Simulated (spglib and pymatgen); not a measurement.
## Nd(Al$_{5}$Os)$_{2}$ in Cmcm

Space group Cmcm (No. 63); a = 9.095 Å, b = 10.240 Å, c = 9.144 Å, α = 90.00°, β = 90.00°, γ = 90.00°

| atom | site | symmetry | x | y | z |
|---|---|---|---|---|---|
| Nd | 4c | m2m | 0.0000 | 0.1256 | 0.7500 |
| Al | 8f | m.. | 0.0000 | 0.6227 | 0.0493 |
| Al | 8e | 2.. | 0.2272 | 0.0000 | 0.0000 |
| Al | 8f | m.. | 0.0000 | 0.1609 | 0.1020 |
| Al | 8g | ..m | 0.2760 | 0.1341 | 0.2500 |
| Al | 8g | ..m | 0.1492 | 0.3679 | 0.2500 |
| Os | 8d | -1 | 0.2500 | 0.2500 | 0.0000 |

Task: How many optical modes are there at Γ, of which symmetry, and which show in IR and Raman spectra?

Result: Point group mmm, 26 atoms in the primitive cell, 78 modes. Γ = 10Ag + 9B1g + 6B2g + 8B3g + 8Au + 12B1u + 14B2u + 11B3u. Acoustic: B1u + B2u + B3u. IR active: 11B1u + 13B2u + 10B3u. Raman active: 10Ag + 9B1g + 6B2g + 8B3g. Silent: 8Au. (Labels as in phonopy's character tables, standard setting.)

The structure is the DFT-relaxed one (GGA, GGA+U or r2SCAN) of Materials Project entry mp-1209871. Worked out with spglib and pymatgen to 0.01 Å.
